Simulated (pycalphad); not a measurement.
Source of the numbers: pycalphad with the COST 507 light-alloy database (1999); pressure 1 atm. No gas phase is included, though pure Ti would boil below 3850 K. The data set is of 1999 and partly superseded. Kinetics are ignored, which matters at the lower temperatures.

Molar enthalpy of W-0.3232Ti (wt.%) in equilibrium (SER reference):

| T (K) | H (kJ/mol) | phases |
|---|---|---|
| 3850 | 177.62 | liquid |
| 3775 | 173.58 | liquid |
| 3700 | 169.54 | liquid |
| 3550 | 109.35 | bcc |
| 3475 | 105.59 | bcc |
| 3400 | 101.94 | bcc |
| 3250 | 94.93 | bcc |
| 3100 | 88.28 | bcc |
| 2950 | 81.95 | bcc |
| 2800 | 75.91 | bcc |
| 2650 | 70.14 | bcc |
| 2500 | 64.62 | bcc |
| 2350 | 59.31 | bcc |
| 2200 | 54.19 | bcc |
| 2050 | 49.25 | bcc |
| 1900 | 44.47 | bcc |
| 1750 | 39.82 | bcc |
| 1600 | 35.30 | bcc |
| 1450 | 30.90 | bcc |
| 1300 | 26.59 | bcc |
| 1150 | 22.37 | bcc |
| 1000 | 18.24 | bcc |
| 850 | 14.18 | bcc |
| 700 | 10.20 | bcc |
| 550 | 6.31 | bcc |

Cooling from 3700 K to 3550 K, across the freezing range, releases 60.2 kJ/mol, or 330 J/g. The slope is 54 J/(mol K) in the liquid and 50 J/(mol K) just below the solidus, where it includes any heat of precipitation. Liquidus 3676 K, solidus 3624 K. Changes were sought between steps of 75 K, so a narrower field can be missed.
